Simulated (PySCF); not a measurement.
Gas-phase reaction: Ge₂O₂ + 2 CO = 2 GeO₂ + 2 C

Computed with PySCF (xtb for GFN2) and rigid-rotor harmonic-oscillator thermochemistry at 1 bar. † marks an energy on the PBE0/def2-TZVP geometry and frequencies; other levels use their own. CCSD(T) freezes the core. 6-31G* has spherical d functions here. Open shells (unrestricted): C (multiplicity 3, electronic degeneracy 9); the rest are closed-shell singlets. GFN2 has no spin-polarisation term. Spin-orbit splitting is ignored; it lowers the true energy and changes the entropy of C. B3LYP is the form with VWN-RPA correlation. Ge: all electrons, no relativistic terms. Ge₂O₂, GeO₂: computed as isolated molecules; such fragments, hydroxides, amides, oligomers or adducts are transient or little studied in the gas. CCSD(T) isn't extrapolated to the basis-set limit; its ΔH°(298 K) is 1764.7 kJ in def2-SVP and 1723.0 kJ in def2-TZVPP. The harmonic model lacks anharmonicity and excited electronic states, which grow with temperature; levels with a mode under 35 cm⁻¹ are left out. Warning, large T1 diagnostic: GeO₂ (CCSD(T)/def2-SVP†, CCSD(T)/def2-TZVPP†).

ΔH° and ΔS° at 298 K: B3LYP/6-31G* 1790 kJ, 114 J/K; CCSD(T)/def2-SVP† 1765 kJ, 112 J/K; CCSD(T)/def2-TZVPP† 1723 kJ, 112 J/K; GFN2-xTB 1755 kJ, 110 J/K.

Task: With the heat capacities included, give log10 K (1 bar) at 500, 600, 800, 1200, 2500 K from B3LYP/6-31G*, CCSD(T)/def2-SVP†, CCSD(T)/def2-TZVPP†, GFN2-xTB.

Result: 
```json
[
 {"T (K)": "500", "B3LYP/6-31G*": "-181.0", "CCSD(T)/def2-SVP†": "-178.4", "CCSD(T)/def2-TZVPP†": "-174.0", "GFN2-xTB": "-177.5"},
 {"T (K)": "600", "B3LYP/6-31G*": "-149.7", "CCSD(T)/def2-SVP†": "-147.6", "CCSD(T)/def2-TZVPP†": "-144.0", "GFN2-xTB": "-146.9"},
 {"T (K)": "800", "B3LYP/6-31G*": "-110.6", "CCSD(T)/def2-SVP†": "-109.1", "CCSD(T)/def2-TZVPP†": "-106.4", "GFN2-xTB": "-108.6"},
 {"T (K)": "1200", "B3LYP/6-31G*": "-71.5", "CCSD(T)/def2-SVP†": "-70.4", "CCSD(T)/def2-TZVPP†": "-68.6", "GFN2-xTB": "-70.2"},
 {"T (K)": "2500", "B3LYP/6-31G*": "-30.5", "CCSD(T)/def2-SVP†": "-30.1", "CCSD(T)/def2-TZVPP†": "-29.2", "GFN2-xTB": "-30.1"}
]
```
